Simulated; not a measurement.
Someone proposes this structure and relaxes it. [ZrF2(CH3)]+, start shape: T-shaped, trans C/F.

```xyz
7

Zr    -0.3389     0.0000    -1.2836
C     -0.3389     0.0000     1.2828
H     -1.3664     0.0000     1.6467
H      0.1749    -0.8898     1.6467
H      0.1749     0.8898     1.6467
F     -0.3389     0.0000    -3.6557
F      2.0333     0.0000    -1.2836
```
Charge +1, spin multiplicity 1.

**Question.** Does this structure survive relaxation with PBE0-D3(BJ)/def2-TZVP with def2 ECPs, restricted, and what comes out?

**Answer.** After 13 energy evaluations the energy has fallen by 6.48 eV and the intended bonds are there, in a shape that is trigonal planar. The end point (Cs): saddle of order 2, 147i, 53i cm⁻¹. The lowest imaginary mode moves mainly H3, H4, H5, C2, F7. The symmetry of the start probably held the run here.
Followed downhill from there, the structure relaxes by a further 0.276 eV and now the bonds are those of the previous point, in a shape that is pyramidal, angles summing to 319° (now against before: sorted bond angles differing by up to 18°; F–Zr–C–H torsions 58/61/177° against 0/58/122/180°). The end point (Cs): minimum.

Final distances Zr1–C2 2.126 Å, Zr1–F6 1.841 Å, Zr1–F7 1.841 Å; angles at Zr1 104, 104, 111°.

Bonds are judged by distance (1.2 times the sum of covalent radii, 1.32 for bridging hydrogen, 1.5 where pieces are held stiffly; atoms across a flat four-ring of two O, N, S or halogen bridges, and doubly bridged s-block atoms, are not joined).
